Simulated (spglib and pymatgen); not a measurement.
**Ca$_{2}$LaSbO$_{6}$ in P2₁/c**

Space group P2₁/c (No. 14); a = 5.776 Å, b = 5.947 Å, c = 10.108 Å, α = γ = 90.00°, β = 124.36°

```csv
atom,site,symmetry,x,y,z
Ca,4e,1,0.2359,0.0517,0.2472
La,2b,-1,0.5000,0.5000,0.5000
Sb,2c,-1,0.0000,0.0000,0.5000
O,4e,1,0.7762,0.3278,0.0621
O,4e,1,0.0952,0.2896,0.4354
O,4e,1,0.3460,0.4466,0.2255
```

Problem. Do the factor-group analysis of the Γ-point phonons.

Solution. Point group 2/m, 20 atoms in the primitive cell, 60 modes. Γ = 12Ag + 12Bg + 18Au + 18Bu. Acoustic: Au + 2Bu. IR active: 17Au + 16Bu. Raman active: 12Ag + 12Bg. Silent: none. (Labels as in phonopy's character tables, standard setting.)

Coordinates from mp-1106181 of the Materials Project (computed, not measured). (spglib and pymatgen; tolerance 0.01 Å.)
